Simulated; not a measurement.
Potential energy curve for SH (anion, charge -1), singlet.

Methods: RKS-PBE = unnamed code with restricted PBE/aug-cc-pVQZ; UKS-PBE = unnamed code with unrestricted PBE/aug-cc-pVQZ; UKS-PBE0 = unrestricted PBE0/aug-cc-pVQZ; MRCISD+Q = FIC MRCISD+Q on CASSCF(8,5)/aug-cc-pVQZ, frozen core run with an electronic-structure code.

Energies relative to the lowest point of each curve near equilibrium, in kcal/mol; the last columns give the difference from MRCISD+Q:

| R / Å | RKS-PBE | UKS-PBE | UKS-PBE0 | MRCISD+Q | RKS-PBE − MRCISD+Q | UKS-PBE − MRCISD+Q | UKS-PBE0 − MRCISD+Q |
|---|---|---|---|---|---|---|---|
| 1.01 | 65.5 | 65.5 | 64.0 | 63.8 | 1.7 | 1.7 | 0.2 |
| 1.08 | 35.9 | 35.9 | 34.6 | 34.5 | 1.5 | 1.5 | 0.2 |
| 1.16 | 15.4 | 15.4 | 14.4 | 14.3 | 1.1 | 1.1 | 0.1 |
| 1.22 | 6.6 | 6.6 | 5.9 | 5.9 | 0.8 | 0.8 | 0.0 |
| 1.26 | 3.1 | 3.1 | 2.5 | 2.5 | 0.5 | 0.5 | 0.0 |
| 1.28 | 1.9 | 1.9 | 1.4 | 1.4 | 0.4 | 0.4 | 0.0 |
| 1.35 | 0.0 | 0.0 | 0.0 | 0.0 | 0.0 | 0.0 | 0.0 |
| 1.40 | 0.5 | 0.5 | 0.8 | 0.7 | -0.3 | -0.3 | 0.0 |
| 1.42 | 1.0 | 1.0 | 1.4 | 1.4 | -0.4 | -0.4 | 0.1 |
| 1.47 | 2.9 | 2.9 | 3.7 | 3.5 | -0.7 | -0.7 | 0.1 |
| 1.56 | 8.0 | 8.0 | 9.5 | 9.1 | -1.1 | -1.1 | 0.4 |
| 1.66 | 15.3 | 15.3 | 17.5 | 16.7 | -1.4 | -1.4 | 0.8 |
| 1.79 | 25.8 | 25.8 | 28.9 | 27.3 | -1.5 | -1.5 | 1.6 |
| 2.03 | 44.9 | 44.9 | 49.7 | 45.8 | -1.0 | -1.0 | 3.9 |
| 2.25 | 60.0 | 60.0 | 66.0 | 59.6 | 0.4 | 0.4 | 6.4 |
| 2.46 | 71.9 | 71.3 | 75.7 | 69.6 | 2.3 | 1.7 | 6.1 |
| 2.75 | 84.3 | 80.4 | 82.8 | 79.1 | 5.2 | 1.3 | 3.7 |
| 3.00 | 92.1 | 84.1 | 85.8 | 84.3 | 7.9 | -0.2 | 1.5 |
| 3.34 | 99.4 | 86.4 | 87.8 | 88.2 | 11.2 | -1.8 | -0.4 |
| 3.66 | 103.7 | 87.3 | 88.8 | 90.0 | 13.6 | -2.7 | -1.2 |
| 4.03 | 106.6 | 87.9 | 89.5 | 91.0 | 15.6 | -3.2 | -1.5 |
| 4.74 | 108.9 | 87.9 | 90.0 | 91.7 | 17.2 | -3.8 | -1.7 |
| 5.33 | 109.2 | 87.4 | 90.2 | 91.9 | 17.3 | -4.4 | -1.7 |

RKS-PBE is furthest from MRCISD+Q at 5.33 (17.3 kcal/mol, above); its mean absolute difference over the points is 4.5 kcal/mol.

UKS-PBE is furthest from MRCISD+Q at 5.33 (-4.4 kcal/mol, below); its mean absolute difference over the points is 1.4 kcal/mol.

UKS-PBE0 is furthest from MRCISD+Q at 2.25 (6.4 kcal/mol, above); its mean absolute difference over the points is 1.4 kcal/mol.

The restricted form behind RKS-PBE keeps the bonding electrons paired and can't separate into open-shell fragments. Where the anion isn't bound against loss of the electron, the finite basis alone holds it. The unrestricted determinant behind UKS-PBE is spin-contaminated at 2.46 to 5.33 Å (<S²> up to 1.0, against 0.00 for a pure singlet). The unrestricted determinant behind UKS-PBE0 is spin-contaminated at 2.25 to 5.33 Å (<S²> up to 1.0, against 0.00 for a pure singlet).
